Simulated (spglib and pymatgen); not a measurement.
AlAg in P-6m2

Space group P-6m2 (No. 187); a = b = 2.926 Å, c = 4.428 Å, α = β = 90.00°, γ = 120.00°

| atom | site | symmetry | x | y | z |
|---|---|---|---|---|---|
| Al | 1b | -6m2 | 0.0000 | 0.0000 | 0.5000 |
| Ag | 1e | -6m2 | 0.6667 | 0.3333 | 0.0000 |

Question: Decompose the zone-centre vibrations into irreducible representations and say which are IR or Raman active.

Answer: Point group -6m2, 2 atoms in the primitive cell, 6 modes. Γ = 2E' + 2A2''. Acoustic: E' + A2''. IR active: E' + A2''. Raman active: E'. Silent: none. (Labels as in phonopy's character tables, standard setting.)

Structure: Materials Project mp-1228901, relaxed with DFT. Worked out with spglib and pymatgen to 0.01 Å.
